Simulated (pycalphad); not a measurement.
Source of the numbers: pycalphad with the COST 507 light-alloy database (1999); pressure 1 atm. The data set is of 1999 and partly superseded. Phase fractions are per mole of atoms.

Task: Give the equilibrium state of Mg-0.46Fe (at.%) at 327 °C.

Result: 
```
T = 600.00 K, P = 101325 Pa, N = 1 mol of atoms
G = -22644 J/mol, H = 8036 J/mol, S = 51.13 J/(mol K)  (SER reference)
chemical potentials (J/mol): Mg -22659, Fe -19529
phase             fraction      x(Mg)      x(Fe)
HCP_A3              0.9954     1.0000   4.72e-09
BCC_A2              0.0046   2.92e-07     1.0000
```

Task: Give the equilibrium state of Mg-0.46Fe (at.%) at 677 °C.

Result: LIQUID, fraction 0.996, with 0.01 Fe at.%; BCC_A2, fraction 0.004, with 99.99 Fe at.%.

BCC_A2 is bcc; HCP_A3 is hcp.
